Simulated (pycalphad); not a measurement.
**Effect of Al content in Mg-Al**

All values are pycalphad results on the COST 507 light-alloy database (1999) (1 atm), not direct measurements. The data set is of 1999 and partly superseded. Amounts are mole fractions of atoms.

```csv
alloy,liquidus (K),first solid,solidus (K),phases at 600 K
Mg-18.87Al (wt.%),(withheld),(withheld),(withheld),(withheld)
Mg-54.57Al (wt.%),733,ALMG_GAMMA,723,"ALMG_GAMMA 0.54, ALMG_EPS 0.46"
Mg-71.48Al (wt.%),764,fcc,724,"ALMG_BETA 0.73, fcc 0.27"
```

Q: Some entries are withheld; supply them.

A: 
- Mg-18.87Al (wt.%), liquidus (K): 820
- Mg-18.87Al (wt.%), first solid: hcp
- Mg-18.87Al (wt.%), solidus (K): 709
- Mg-18.87Al (wt.%), phases at 600 K: hcp 0.69, ALMG_GAMMA 0.31

Database names, with the compositions (at.%) that they take in these runs: ALMG_GAMMA: Mg 49-60 Al 40-51; ALMG_BETA: Al 61 Mg 39; ALMG_EPS: Al 57 Mg 43.
